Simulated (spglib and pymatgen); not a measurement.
# PrNi structure problem

Space group Cmcm (No. 63); a = 3.8382 Å, b = 10.6638 Å, c = 4.3240 Å, α = β = γ = 90.00°

```
atom  site  symmetry       x       y       z
----  ----  --------  ------  ------  ------
Pr      4c       m2m  0.0000  0.6370  0.2500
Ni      4c       m2m  0.0000  0.0693  0.7500
```

Task: List the spots of the zero-order Laue zone for the beam along [001].

Result: one of each Friedel pair, out to 0.83 1/Å (kinematic intensities, thin crystal, no double diffraction; above 0.5 % of the strongest):

```
hkl     g (1/Å)  d (Å)  I (%)
------  -------  -----  -----
020       0.188  5.332    4.4
110       0.277  3.611    5.0
1 -1 0    0.277  3.611    5.0
040       0.375  2.666     83
130       0.383  2.608     71
1 -3 0    0.383  2.608     71
200       0.521  1.919    100
220       0.554  1.806    1.3
2 -2 0    0.554  1.806    1.3
240       0.642  1.558     31
2 -4 0    0.642  1.558     31
170       0.706  1.416     52
1 -7 0    0.706  1.416     52
080       0.750  1.333    2.1
330       0.831  1.204     16
3 -3 0    0.831  1.204     16
```

The structure is the DFT-relaxed one (GGA, GGA+U or r2SCAN) of Materials Project entry mp-11799. Worked out with spglib and pymatgen to 0.01 Å.
